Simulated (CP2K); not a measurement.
CP2K 2026.2, DFT, PBE, Gaussian and plane waves, DZVP-MOLOPT bases, GTH-PBE potentials: diamond-structure Si, atoms displaced (Si64), 64 atoms. Basis and mesh were picked for this test and aren't claimed converged.

```text
&GLOBAL
  PROJECT run
  RUN_TYPE ENERGY_FORCE
  PRINT_LEVEL LOW
  &TIMINGS
    THRESHOLD 0.005
  &END TIMINGS
&END GLOBAL
&FORCE_EVAL
  METHOD Quickstep
  &DFT
    BASIS_SET_FILE_NAME BASIS_MOLOPT
    POTENTIAL_FILE_NAME GTH_POTENTIALS
    &QS
      METHOD GPW
      EPS_DEFAULT 1.0E-12
    &END QS
    &MGRID
      CUTOFF 280
      REL_CUTOFF 50
    &END MGRID
    &XC
      &XC_FUNCTIONAL PBE
      &END XC_FUNCTIONAL
    &END XC
    &SCF
      SCF_GUESS ATOMIC
      EPS_SCF 1.0E-6
      MAX_SCF 300
      &OT
        MINIMIZER DIIS
        PRECONDITIONER FULL_SINGLE_INVERSE
      &END OT
      &OUTER_SCF
        MAX_SCF 1
        EPS_SCF 1.0E-6
      &END OUTER_SCF
    &END SCF
  &END DFT
  &SUBSYS
    &CELL
      A 10.86200000 0.00000000 0.00000000
      B 0.00000000 10.86200000 0.00000000
      C 0.00000000 0.00000000 10.86200000
    &END CELL
    &COORD
      SCALED
      Si 0.00138900 0.99637500 0.00003900
      Si 0.12930300 0.12369000 0.12989900
      Si 0.99792900 0.24770100 0.25118500
      Si 0.12500800 0.37514700 0.37695000
... (57 lines of coordinates left out) ...
      Si 0.87035900 0.62843300 0.87808100
      Si 0.74726900 0.75314400 0.49751000
      Si 0.87403600 0.87650800 0.62673100
    &END COORD
    &KIND Si
      ELEMENT Si
      BASIS_SET DZVP-MOLOPT-SR-GTH-q4
      POTENTIAL GTH-PBE-q4
    &END KIND
  &END SUBSYS
  &PRINT
    &FORCES ON
      NDIGITS 10
    &END FORCES
  &END PRINT
&END FORCE_EVAL
```

```bash
OMP_NUM_THREADS=1 mpirun -np 32 cp2k.psmp -i run.inp
```

The program reports basis functions: 832.

It runs on a single node (AMD EPYC (Zen 5), 96 cores on 1 socket, no SMT, 12 L3 cache groups).

On 32 ranks this takes 19 s. Times are wall-clock medians of two to five runs, from launch to exit, with nothing else on the machine. Unless noted, each process is bound to its own block of adjacent cores. The times hold for this build (conda-forge: MPICH, OpenMP, OpenBLAS, FFTW, ScaLAPACK, ELPA, COSMA, DBCSR on BLAS). Scratch files lie in a memory file system.

Q: What should be changed to get the same answer (within 1.0 meV/atom in energy, 10 meV/Å in forces (largest component)) sooner? Keep to 32 cores.

A: This is not unique; one that fits is going from SCF/MAX_SCF = 300, SCF/OUTER_SCF/MAX_SCF = 1 to SCF/MAX_SCF = 10, SCF/OUTER_SCF/MAX_SCF = 30, one of the fastest of the measured ones that keep the result.

```diff
-      MAX_SCF 300
+      MAX_SCF 10
-        MAX_SCF 1
+        MAX_SCF 30
```

Time: 19 s to 7.1 s (2.6× as fast). Most of it follows the count of iterations, 133 against 44. These two results differ by: energy 0.0025 meV/atom, forces (largest component) 2.5 meV/Å. Others tried: SCF/MAX_SCF = 5, SCF/OUTER_SCF/MAX_SCF = 60 (7.4 s); SCF/MAX_SCF = 25, SCF/OUTER_SCF/MAX_SCF = 12 (8.3 s).
